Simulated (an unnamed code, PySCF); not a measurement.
Reaction (SMILES): C1[C@H]2C[C@@H]12 -> [CH]1[C@@H]2C[C@H]12 + H atom (the C-H bond at the site shown breaks; other sites are not compared here)
Structures are relaxed separately at B3LYP-D3(BJ)/def2-TZVP in the unnamed code.

Wanted: bond dissociation energy (enthalpy at 298 K, with B3LYP-D3(BJ) rigid-rotor harmonic-oscillator terms from PySCF), in kJ/mol. Valence correlation only, unless marked. UHF or UKS for open shells. No spin-orbit coupling. No relativistic terms. Basis-set limits of correlation are two-point, X^-3; Hartree-Fock from the larger set. The bracket is a focal-point correction in the basis named.

| level | program | bond dissociation energy (kJ/mol) |
|---|---|---|
| HF/def2-TZVPD | PySCF | 327.7 |
| HF-D3(BJ)/def2-TZVPD | PySCF + dftd3 | 337.8 |

Problem. Predict the RI-MP2/CBS(cc-pVTZ,cc-pVQZ)+[CCSD(T)-MP2]/cc-pVTZ result (unnamed code).

Solution. 423.6 kJ/mol, so HF-D3(BJ)/def2-TZVPD differs from it by -85.8 kJ/mol.
